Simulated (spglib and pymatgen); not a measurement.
**Li3PO4: one structure**

Space group Pmn2₁ (No. 31); a = 6.0575 Å, b = 5.2020 Å, c = 4.8134 Å, α = β = γ = 90.00°

```
atom  site  symmetry       x       y       z
----  ----  --------  ------  ------  ------
Li      2a       m..  0.5000  0.1579  0.0097
Li      4b         1  0.2485  0.6723  0.0091
P       2a       m..  0.0000  0.1746  0.0010
O       4b         1  0.2087  0.3132  0.1079
O       2a       m..  0.0000  0.8935  0.1031
O       2a       m..  0.0000  0.1802  0.6811
```

Q: List the strongest reflections for Fe Kα radiation (λ = 1.93735 Å).

A: Simulated powder pattern, Fe Kα, λ = 1.93735 Å (kinematic, ideal powder, no thermal factors, no anomalous dispersion; the 30 strongest lines at most, above 1 %, up to 2θ = 90°):

```
2θ (°)  d (Å)  I/Imax (%)    hkl
------  -----  ----------  -----
21.46   5.202          29  (010)
28.42   3.946          97  (110)
29.79   3.769         100  (101)
31.83   3.533          57  (011)
37.01   3.052          18  (111)
37.31   3.029          16  (200)
43.44   2.617          61  (210)
43.73   2.601          33  (020)
47.47   2.407          51  (002)
49.83   2.299          36  (211)
50.09   2.288          17  (021)
53.81   2.141         5.2  (121)
56.25   2.055         4.4  (112)
62.70   1.862         3.7  (301)
64.09   1.826         5.4  (221)
66.29   1.772          15  (212)
66.51   1.766         7.0  (022)
67.09   1.753         7.1  (311)
71.05   1.667         3.0  (130)
72.85   1.631         2.3  (031)
74.79   1.595         4.1  (320)
75.89   1.575         4.2  (131)
77.30   1.551         5.7  (103)
78.37   1.533         3.8  (013)
79.53   1.514          14  (400)
79.55   1.514         2.5  (321)
80.14   1.505          27  (230)
81.34   1.486         1.9  (113)
81.58   1.483         2.3  (312)
88.20   1.392         2.8  (411)
```

The structure is the DFT-relaxed one (GGA, GGA+U or r2SCAN) of Materials Project entry mp-13725. By spglib and pymatgen, symprec 0.01 Å.
